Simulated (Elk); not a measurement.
# LiVCl3: cost and accuracy of the k mesh

One start of LiVCl3 is run at each rung of the k mesh.

Program: Elk 11.2.3 (patched build). Level of theory: PBE with U = 4.10 eV, J = 0.90 eV on V d; all-electron APW+lo, Dirac cores, scalar-relativistic bands. Results are calculated unless marked as measured.

This is a report of a sequence of runs, with most program output left out.

## 1. Set-up

It takes space group Pm-3m (No. 221, cubic). The conventional cell has a = 3.812 Å, b = 3.812 Å, c = 3.812 Å, α = 90.00°, β = 90.00°, γ = 90.00°. Nearest to Li lie 12 Cl at 2.70 Å. Nearest to V lie 6 Cl at 1.91 Å. Nearest to Cl lie 2 V at 1.91 Å and 4 Li at 2.70 Å. invented: KVF3 (Pm-3m) with Cl for F, Li for K. Farther neighbours and most contacts between anions are not listed.

The cell is a made-up one and need not be a known phase.

The V–Cl (1.91 Å) distance is far shorter than such contacts usually are: the cell is unrelaxed and compressed, and its state need not be the compound's.

## 2. Rung 1 (mesh 2×2×2), start ferro +

The ladder starts at a coarse mesh; cost grows with the number of points.

The last three numbers of an atom's line are a seed field in its sphere. It points against the wanted moment and shrinks by the factor reducebf each loop.

Contents of elk.in:

```
tasks
  0

xctype
  20

rgkmax
  7.0

nempty
  14

swidth
  0.003

reducebf
  0.6

epsengy
  1e-05

maxscl
  100

lmaxi
  2

lmaxapw
  10

lmaxo
  8

spincore
  .true.

nrmtscf
  2.0

spinpol
  .true.

sppath
  './'

avec
  7.20414054395 0.00000000000 0.00000000000
  0.00000000000 7.20414054395 0.00000000000
  0.00000000000 0.00000000000 7.20414054395

atoms
  3
  'Li.in'
  1
  0.0000000000 0.0000000000 0.0000000000   0.000000 0.000000 0.000000
  'V.in'
  1
  0.5000000000 0.5000000000 0.5000000000   0.000000 0.000000 -0.150000
  'Cl.in'
  3
  0.5000000000 0.5000000000 0.0000000000   0.000000 0.000000 0.000000
  0.0000000000 0.5000000000 0.5000000000   0.000000 0.000000 0.000000
  0.5000000000 0.0000000000 0.5000000000   0.000000 0.000000 0.000000

ngridk
  2 2 2

dft+u
  1 1
  2 2 0.150672 0.033074
```

On the command line:

```sh
$ OMP_NUM_THREADS=4 elk
```

It took 79 s on 4 threads of Arm Neoverse V1, shared host; peak memory 0.37 GiB; 4.9 min of CPU time.

Spin moment in the muffin-tin sphere by atom:

```
atom  spin moment in the muffin-tin sphere (μB)
 Li1                                      0.003
  V2                                      0.950
 Cl3                                      0.038
 Cl4                                      0.038
 Cl5                                      0.038
```

Read from the output:

```
magnetization : 1.245 μB
final state   : ferromagnetic
```

After 43 cycles the largest moment stands at 0.950 μB.

## 3. Rung 2 (mesh 2×2×2), start ferro +

elk.in is that of step 2.

On the command line:

```sh
$ OMP_NUM_THREADS=4 elk
```

Wall time 79 s (4 threads); peak memory 0.37 GiB.

Spin moment in the muffin-tin sphere by atom:

```
atom  spin moment in the muffin-tin sphere (μB)
 Li1                                      0.003
  V2                                      0.950
 Cl3                                      0.038
 Cl4                                      0.038
 Cl5                                      0.038
```

Numbers from this step:

* magnetization: 1.245 μB
* final state: ferromagnetic

The largest moment is that of rung 1, at 1.0 times its CPU time.

## 4. Rung 3 (mesh 4×4×4), start ferro +

Changes to elk.in since step 3:

```diff
@@ -65,3 +65,3 @@
 ngridk
-  2 2 2
+  4 4 4
```

On the command line:

```sh
$ OMP_NUM_THREADS=4 elk
```

Wall time 2.4 min (4 threads); peak memory 0.38 GiB.

This step gave:

| Item | Value |
| --- | --- |
| magnetization | 2.588 μB |
| final state | ferromagnetic |
| largest moment | 1.637 μB |

The largest moment moves by +0.69 μB from rung 2, at 1.6 times its CPU time.

## 5. Rung 4 (mesh 6×6×6), start ferro +

Changes to elk.in since step 4:

```diff
@@ -65,3 +65,3 @@
 ngridk
-  4 4 4
+  6 6 6
```

On the command line:

```sh
$ OMP_NUM_THREADS=4 elk
```

The job ended after 4.2 min (4 threads; peak memory 0.4 GiB).

Numbers from this step:

- magnetization: 1.444 μB
- final state: ferromagnetic
- largest moment: 0.9565 μB

The largest moment moves by -0.68 μB from rung 3, at 2.0 times its CPU time.

## 6. Rung 5 (mesh 8×8×8), start ferro +

Changes to elk.in since step 5:

```diff
@@ -65,3 +65,3 @@
 ngridk
-  6 6 6
+  8 8 8
```

On the command line:

```sh
$ OMP_NUM_THREADS=4 elk
```

Wall time 11 min (4 threads); peak memory 0.41 GiB; 44 min of CPU time.

Numbers from this step:

| Quantity | Value |
| --- | --- |
| magnetization | 2.082 μB |
| final state | ferromagnetic |
| largest moment | 1.346 μB |

The largest moment moves by +0.39 μB from rung 4, at 2.7 times its CPU time.

## 7. The rungs together

Ladder, by row:

```
rung   mesh  state from the first start  moment, first (μB)  CPU time (s)
   1  2x2x2               ferromagnetic              0.9495         293.6
   2  2x2x2               ferromagnetic              0.9495         294.3
   3  4x4x4               ferromagnetic               1.637         485.6
   4  6x6x6               ferromagnetic              0.9565         984.1
   5  8x8x8               ferromagnetic               1.346          2620
```

## 8. Results

```yaml
range_of_the_moment_in_the_table_first_start: 0.950 to 1.64 μB
range_of_cpu_time: 4.9 min to 44 min
```

What this shows: Only the last rung can serve as the reference, and the rung before it is still 0.39 μB away, so convergence is not shown. Rungs 1 and 2 have the same input, so their agreement tests nothing. Only the parallel start was run, so no other order was compared. The net moment is no whole number, as in a metal, where a U can create or inflate moments that the crystal lacks. With a GGA and lmaxo under 10 this build's totals carry angular errors that reach some ten meV an atom in oxides, so smaller differences are in doubt. A linearisation energy was not found in some loops, which can move the energies. Under a U a part-filled d shell can order its orbitals; no such lower state was searched for, and the cell's symmetry can forbid it.

[Logs and program files are shortened in this print: banners, set-up blocks, solver, clock and traceback lines can be left out without a mark of their own.]

[Logs are printed without paths, hosts, clocks, repeated set-up lines and the standing remarks that a program may print on its own settings, such as how far it seeks lower states.]

[Hosts, paths, dates, database ids (printed as entryN), source tags and the programs' standing remarks are cut or masked in the printed files.]

[Where a cell is said to come from a database of computed structures, the database is the Materials Project.]
